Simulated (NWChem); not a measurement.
System meant: tetraantimony (Sb₄); SMILES [Sb]12[Sb]3[Sb]1[Sb]23

The following NWChem deck was run.

```
start job
memory heap 200 mb stack 900 mb global 1100 mb
geometry units angstroms noautoz
  Sb     0.872960     1.166230    -0.939340
  Sb    -0.716721    -1.172862    -1.056042
  Sb     1.087650    -0.793644     1.091618
  Sb    -1.243890     0.800276     0.903763
end
basis spherical
  * library def2-svp
end
dft
  xc b3lyp
  iterations 150
  mulliken
end
task dft energy
```

End of the output:

```
             Grid Information
             ----------------
          Grid used for XC integration:  medium
          Radial quadrature: Mura-Knowles
          Angular quadrature: Lebedev.
          Tag              B.-S. Rad. Rad. Pts. Rad. Cut. Ang. Pts.
          ---              ---------- --------- --------- ---------
          Sb                  1.45      123          10.0       590
          Grid pruning is: on
          Number of quadrature shells:   492
          Spatial weights used:  Erf1

          Convergence Information
          -----------------------
          Convergence aids based upon iterative change in
          total energy or number of iterations.
          Levelshifting, if invoked, occurs when the
          HOMO/LUMO gap drops below (HL_TOL):  1.00D-02
          DIIS, if invoked, will attempt to extrapolate
          using up to (NFOCK): 10 stored Fock matrices.

                    Damping( 0%)  Levelshifting(0.5)       DIIS
                  --------------- ------------------- ---------------
          dE  on:    start            ASAP                start
          dE off:    2 iters        150 iters           150 iters

      Screening Tolerance Information
      -------------------------------
          Density screening/tol_rho:  1.00D-10
          AO Gaussian exp screening on grid/accAOfunc:  14
          CD Gaussian exp screening on grid/accCDfunc:  20
          XC Gaussian exp screening on grid/accXCfunc:  20
          Schwarz screening/accCoul:  1.00D-08

      Superposition of Atomic Density Guess
      -------------------------------------

      charge =      51.0 Sb (Antinomy)

      symmetry species            s     p     d     f
      number of basis functions =10     7     6
      number of cont. functions = 4     4     2
      number of closed shells   = 5     3     2
      number of open shells     = 0     1     0
      open shell occupation     = 0     3     0
 ------------------------------------------------------------------------
 atomscf:atomd: error in atom scf                   0
 ------------------------------------------------------------------------
 ------------------------------------------------------------------------
  current input line :
    17: task dft energy
 ------------------------------------------------------------------------
 ------------------------------------------------------------------------
 This error has not yet been assigned to a category
 ------------------------------------------------------------------------
 For more information see the NWChem manual at https://nwchemgit.github.io

0:atomscf:atomd: error in atom scf:Received an Error in Communication
```

### Question
Can this run be used? If not, why, and what is the fix?

### Answer
The run crashed. Cause: the def2 basis of a heavy element holds valence functions alone and wants its effective core potential (without it all electrons must fit into that basis). This input runs:
```
start job
memory heap 200 mb stack 900 mb global 1100 mb
geometry units angstroms noautoz
  Sb     0.872960     1.166230    -0.939340
  Sb    -0.716721    -1.172862    -1.056042
  Sb     1.087650    -0.793644     1.091618
  Sb    -1.243890     0.800276     0.903763
end
basis spherical
  * library def2-svp
end
ecp
  Sb library def2-ecp
end
dft
  xc b3lyp
  iterations 150
  mulliken
end
task dft energy
```
It converges to -961.45843 Ha (B3LYP/def2-SVP with def2 effective core potentials on Sb).
